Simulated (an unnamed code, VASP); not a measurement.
# KZnIF2 in two plane-wave programs

Wanted: the spread between two codes on one cell, functional and k mesh. The cell is generated by rule, not measured, and may not be a known phase. The cell is taken from a series of runs on this material, whose earlier steps may have relaxed, scaled, displaced or heated it; both programs get it as it stands.

Main program and level: unnamed code; plane waves, with VASP 6.6.1 beside it; PBEsol.

The structure was built from a prototype and need not be the compound's stable phase.

## 1. Set-up

Symmetry: P4/mmm, No. 123, tetragonal system. Conventional cell: a = 4.382 Å, b = 4.382 Å, c = 5.321 Å, α = 90.00°, β = 90.00°, γ = 90.00°. K has 4 I at 3.10 Å nearest. Nearest to Zn lie 4 F at 2.19 Å and 2 I at 2.66 Å. F has 2 Zn at 2.19 Å nearest. Nearest to I lie 2 Zn at 2.66 Å and 4 K at 3.10 Å. Farther neighbours and most contacts between anions are not listed.

Coordinates:

```cif
data_structure
_symmetry_space_group_name_H-M 'P 1'
_symmetry_Int_Tables_number 1
_cell_length_a 4.3823
_cell_length_b 5.3212
_cell_length_c 4.3823
_cell_angle_alpha 90.000
_cell_angle_beta 90.000
_cell_angle_gamma 90.000
_cell_volume 102.19
loop_
_atom_site_label
_atom_site_type_symbol
_atom_site_fract_x
_atom_site_fract_y
_atom_site_fract_z
_atom_site_occupancy
K1 K 0.00000 0.00000 0.00000 1
Zn2 Zn 0.50000 0.50000 0.50000 1
F3 F 0.50000 0.50000 0.00000 1
F4 F 0.00000 0.50000 0.50000 1
I5 I 0.50000 0.00000 0.50000 1
```

## 2. VASP: relaxation of cell and atoms, PBEsol

The relaxed volume is the usual yardstick between codes: in a stiff, nearly cubic crystal its relative difference is about their pressure difference at one cell divided by the bulk modulus.

Lines of VASP's logs that name or quote its potential files are left out.

File INCAR:

```
SYSTEM = KZnIF2
PREC = Accurate
ENCUT = 600
EDIFF = 1E-07
NELM = 120
ISMEAR = 0
SIGMA = 0.01
LREAL = .FALSE.
ALGO = Normal
GGA = PS
NBANDS = 27
LORBIT = 11
LWAVE = .FALSE.
LCHARG = .FALSE.
ISIF = 3
IBRION = 2
NSW = 80
EDIFFG = -0.005
LASPH = .TRUE.
GGA_COMPAT = .FALSE.
NELMIN = 4
EFERMI = MIDGAP
KPAR = 2
```

File POSCAR:

```
KZnIF2
1.0
    4.3823040000      0.0000000000      0.0000000000
    0.0000000000      5.3211930000      0.0000000000
    0.0000000000      0.0000000000      4.3823040000
K Zn F I
1 1 2 1
Direct
    0.0000000000      0.0000000000      0.0000000000
    0.5000000000      0.5000000000      0.5000000000
    0.5000000000      0.5000000000      0.0000000000
    0.0000000000      0.5000000000      0.5000000000
    0.5000000000      0.0000000000      0.5000000000
```

File KPOINTS:

```
Automatic mesh
0
Gamma
6 4 6
0 0 0
```

The projector-augmented-wave data sets are K_sv, Zn, F and I (PBE family, release 64).

Launch:

```console
$ mpirun -np 2 vasp_std
```

Numbers of over 12 decimals in the logs are rounded to 6 here.

What it wrote:

```text
[banner, memory and clock lines left out]
running    2 mpi-ranks, on    1 nodes
 distrk:  each k-point on    1 cores,    2 groups
 distr:  one band on    1 cores,    1 groups

 POSCAR found type information on POSCAR K ZnF I
 POSCAR found :  4 types and       5 ions
|                                                                             |
|               ----> ADVICE to this user running VASP <----                  |
|                                                                             |
|     You enforced a specific xc type in the INCAR file but a different       |
|     [... a line on the potential file left out ...]
|     I HOPE YOU KNOW WHAT YOU ARE DOING!                                     |
|                                                                             |

 LDA part: xc-table for (Slater+PW92), standard interpolation
 POSCAR, INCAR and KPOINTS ok, starting setup
 FFT: planning ... GRIDC
 FFT: planning ... GRID_SOFT
 FFT: planning ... GRID
 WAVECAR not read
 entering main loop
       N       E                     dE             d eps       ncg     rms          rms(c)
DAV:   1     0.411075188401E+03    0.41108E+03   -0.22249E+04  1620   0.184E+03
DAV:   2     0.235283780314E+02   -0.38755E+03   -0.37235E+03  1818   0.427E+02
DAV:   3    -0.176927681751E+02   -0.41221E+02   -0.40837E+02  1865   0.143E+02
DAV:   4    -0.189073730539E+02   -0.12146E+01   -0.12113E+01  2512   0.230E+01
DAV:   5    -0.189312441468E+02   -0.23871E-01   -0.23857E-01  2285   0.265E+00    0.993E+00
DAV:   6    -0.169386416790E+02    0.19926E+01   -0.68370E+00  2359   0.439E+01    0.624E+00
DAV:   7    -0.169609648169E+02   -0.22323E-01   -0.15300E+00  1782   0.732E+00    0.395E+00
DAV:   8    -0.169452047429E+02    0.15760E-01   -0.63356E-01  1943   0.718E+00    0.154E+00
DAV:   9    -0.168999883695E+02    0.45216E-01   -0.27705E-01  2245   0.755E+00    0.438E-01
DAV:  10    -0.169015587752E+02   -0.15704E-02   -0.23955E-02  1799   0.102E+00    0.251E-01
DAV:  11    -0.169012316161E+02    0.32716E-03   -0.26571E-03  2122   0.353E-01    0.121E-01
DAV:  12    -0.169012405331E+02   -0.89170E-05   -0.84470E-04  2217   0.394E-01    0.716E-02
DAV:  13    -0.169012400284E+02    0.50466E-06   -0.13237E-04  2069   0.944E-02    0.447E-02
DAV:  14    -0.169012360846E+02    0.39438E-05   -0.21701E-05  2237   0.548E-02    0.249E-02
DAV:  15    -0.169012351328E+02    0.95184E-06   -0.24943E-06  1992   0.106E-02    0.141E-02
DAV:  16    -0.169012340820E+02    0.10508E-05   -0.22899E-06  2013   0.105E-02    0.630E-03
DAV:  17    -0.169012339189E+02    0.16303E-06   -0.40351E-07  1690   0.472E-03    0.265E-03
DAV:  18    -0.169012338342E+02    0.84737E-07   -0.31539E-07  1623   0.428E-03
   1 F= -.16901234E+02 E0= -.16901234E+02  d E =-.169012E+02
[...]
2 F= -.16901315E+02 E0= -.16901315E+02  d E =-.813061E-04
[...]
3 F= -.16901323E+02 E0= -.16901323E+02  d E =-.888583E-04
[...]
4 F= -.16901323E+02 E0= -.16901323E+02  d E =-.890548E-04
 curvature:  -0.80 expect dE=-0.123E-04 dE for cont linesearch -0.143E-07
 trial: gam= 0.13457 g(F)=  0.352E-63 g(S)=  0.155E-04 ort =-0.150E-05 (trialstep = 0.109E+01)
 search vector abs. value=  0.174E-04
 bond charge predicted
       N       E                     dE             d eps       ncg     rms          rms(c)
DAV:   1    -0.169014351646E+02   -0.11221E-03   -0.30586E-03  1667   0.478E-01    0.754E-02
DAV:   2    -0.169013540615E+02    0.81103E-04   -0.27122E-04  1864   0.175E-01    0.285E-02
DAV:   3    -0.169013382101E+02    0.15851E-04   -0.17756E-05  1939   0.429E-02    0.148E-02
DAV:   4    -0.169013338886E+02    0.43215E-05   -0.10862E-05  2553   0.249E-02    0.643E-03
DAV:   5    -0.169013340815E+02   -0.19293E-06   -0.12794E-06  2043   0.850E-03    0.303E-03
DAV:   6    -0.169013342267E+02   -0.14516E-06   -0.12620E-07  1157   0.543E-03    0.859E-04
DAV:   7    -0.169013342700E+02   -0.43276E-07   -0.47448E-08   888   0.199E-03
   5 F= -.16901334E+02 E0= -.16901334E+02  d E =-.113809E-04
 trial-energy change:   -0.000011  1 .order   -0.000012   -0.000017   -0.000007
 step:   1.9245(harm=  1.9245)  dis= 0.00000  next Energy=   -16.901338 (dE=-0.147E-04)
 reached required accuracy - stopping structural energy minimisation
```

From OUTCAR (step 2):

```text
ion  position               nearest neighbor table
   1  0.000  0.000  0.000-   5 3.10   5 3.10   5 3.10   5 3.10
   2  0.500  0.500  0.500-   3 2.19   4 2.19   3 2.19   4 2.19   5 2.66   5 2.66
   3  0.500  0.500  0.000-   2 2.19   2 2.19
   4  0.000  0.500  0.500-   2 2.19   2 2.19
   5  0.500  0.000  0.500-   2 2.66   2 2.66   1 3.10   1 3.10   1 3.10   1 3.10

  LATTYP: Found a simple tetragonal cell.
 ALAT       =     4.3823040000
 C/A-ratio  =     1.2142455202

 Subroutine GETGRP returns: Found 16 space group operations
 (whereof 16 operations were pure point group operations)

The static configuration has the point symmetry D_4h.

 Found     30 irreducible k-points:

   k-points           NKPTS =     30   k-points in BZ     NKDIM =     30   number of bands    NBANDS=     27

   dimension x,y,z NGX =    36 NGY =   48 NGZ =   36
   dimension x,y,z NGXF=    72 NGYF=   96 NGZF=   72

   ENCUT  =  600.0 eV  44.10 Ry    6.64 a.u.   8.75 10.63  8.75*2*pi/ulx,y,z

   NELECT =      42.0000    total number of electrons

 k-points in reciprocal lattice and weights: Automatic mesh
   0.00000000  0.00000000  0.00000000       0.007
   0.16666667  0.00000000  0.00000000       0.028
   0.33333333  0.00000000  0.00000000       0.028
   0.50000000  0.00000000  0.00000000       0.014
   0.00000000  0.25000000  0.00000000       0.014
   0.16666667  0.25000000  0.00000000       0.056
   0.33333333  0.25000000  0.00000000       0.056
   0.50000000  0.25000000  0.00000000       0.028
   0.00000000  0.50000000  0.00000000       0.007
[...]
0.50000000  0.25000000  0.50000000       0.014
   0.50000000  0.50000000  0.50000000       0.007

 average (electrostatic) potential at core
       1 -34.6387       2 -36.8242       3 -76.5090       4 -76.5090       5 -93.9486

 E-fermi :   1.1100

 k-point     1 :       0.0000    0.0000    0.0000
  band No.  band energies     occupation
    ...
     17      -1.1213      2.00000
     18      -1.1213      2.00000
     19      -0.3315      2.00000
     20       0.1039      2.00000
     21       0.1039      2.00000
     22       1.9301      0.00000
     23       5.4555      0.00000
     24       6.3077      0.00000
     25       8.0298      0.00000
     26       8.5010      0.00000
    ...

 k-point     2 :       0.1667    0.0000    0.0000
  band No.  band energies     occupation
    ...
     17      -1.2380      2.00000
     18      -1.1334      2.00000
     19      -0.4092      2.00000
     20      -0.3884      2.00000
     21      -0.0249      2.00000
     22       2.4061      0.00000
     23       5.9417      0.00000
     24       6.9571      0.00000
     25       8.4922      0.00000
     26       8.5253      0.00000
    ...

 k-point     3 :       0.3333    0.0000    0.0000
  band No.  band energies     occupation
    ...
     17      -1.3712      2.00000
     18      -1.1590      2.00000
     19      -1.0540      2.00000
     20      -0.5692      2.00000
     21      -0.2603      2.00000
     22       3.4150      0.00000
     23       6.9581      0.00000
     24       7.8589      0.00000
     25       8.6395      0.00000
     26       9.1639      0.00000
    ...

  Total       -0.0064127     -0.0173501     -0.0064127      0.0000000      0.0000000      0.0000000
  in kB       -0.1003927     -0.2716199     -0.1003927      0.0000000      0.0000000      0.0000000
  external PRESSURE =      -0.1574684 kB  Pullay stress =       0.0000000 kB

  energy-cutoff  :      600.00
  volume of cell :      102.34
      direct lattice vectors                 reciprocal lattice vectors
     4.387264976  0.000000000  0.000000000     0.227932438  0.000000000  0.000000000
    -0.000000000  5.316953445  0.000000000     0.000000000  0.188077629  0.000000000
     0.000000000  0.000000000  4.387264976     0.000000000  0.000000000  0.227932438

 POSITION                                       TOTAL-FORCE (eV/Angst)
 -----------------------------------------------------------------------------------
      0.00000      0.00000      0.00000         0.000000      0.000000      0.000000
      2.19363      2.65848      2.19363        -0.000000      0.000000      0.000000
      2.19363      2.65848      0.00000        -0.000000      0.000000      0.000000
      4.38726      2.65848      2.19363        -0.000000      0.000000      0.000000
      2.19363      0.00000      2.19363         0.000000      0.000000      0.000000
 -----------------------------------------------------------------------------------
    total drift:                                0.000000      0.000000      0.000000

  FREE ENERGIE OF THE ION-ELECTRON SYSTEM (eV)
  ---------------------------------------------------
  free  energy   TOTEN  =       -16.9013342700 eV

  energy  without entropy=      -16.9013342700  energy(sigma->0) =      -16.90133427

 reached required accuracy - stopping structural energy minimisation

 total charge
# of ion       s       p       d       tot
------------------------------------------
    1        1.963   5.580   0.043   7.585
    2        0.372   0.293   9.849  10.513
    3        1.729   4.293   0.000   6.022
    4        1.729   4.293   0.000   6.022
    5        1.497   2.902   0.015   4.414
--------------------------------------------------
tot          7.289  17.362   9.906  34.557

[... 3 further parts left out ...]
```

CONTCAR:

```
KZnIF2
   1.00000000000000
     4.3872649755417434    0.0000000000000000    0.0000000000000000
    -0.0000000000000000    5.3169534445393944    0.0000000000000000
     0.0000000000000000    0.0000000000000000    4.3872649755417434
  K               Zn              F               I
     1     1     2     1
Direct
     0.0000000000000000    0.0000000000000000    0.0000000000000000
     0.5000000000000000    0.5000000000000000    0.5000000000000000
     0.5000000000000000    0.5000000000000000    0.0000000000000000
     1.0000000000000000    0.5000000000000000    0.5000000000000000
     0.5000000000000000    0.0000000000000000    0.5000000000000000
```

The run keeps the 16 symmetry operations of its start, so it cannot find a distortion of lower symmetry.

(Part 1 of 2 ends here.)

[Lines on the potential files, build, host, timing and source positions are cut from VASP's logs without a mark.]

[Logs are printed without paths, hosts, clocks, repeated set-up lines and the standing remarks that a program may print on its own settings, such as how far it seeks lower states.]

[Hosts, paths, dates, database ids (printed as entryN), source tags and the programs' standing remarks are cut or masked in the printed files.]

[VASP runs that did not converge can be left out without a line of their own.]
